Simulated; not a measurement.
Gas-phase reaction in SMILES: Br[SiH](Br)Br [tribromosilane] → Br[Si](Br)Br + H atom (the H-Si bond at the site shown breaks; other sites are not compared here)
Geometries: B3LYP-D3(BJ)/def2-TZVP minima from the program.

Property: bond dissociation energy (electronic energy difference), in kcal/mol. Correlated levels leave the core frozen unless marked. Open shells are spin-unrestricted. Spin-orbit coupling is left out. The frozen core is the preceding noble-gas configuration, with the filled d and f shells of earlier blocks. Non-relativistic. Basis-set limits of correlation are two-point, X^-3; Hartree-Fock from the larger set.

CCSD(T)/CBS(def2-TZVPPD,def2-QZVPPD) gives 93.9 kcal/mol.

Problem. Another calculation gave 93.1 kcal/mol. Which level was it?
A. wB97M-V/def2-TZVPD
B. PBE/def2-TZVPD
C. r2SCAN0/def2-TZVPD

Solution. A, wB97M-V/def2-TZVPD. The others give 88.4 (r2SCAN0), 84.5 (PBE) kcal/mol.
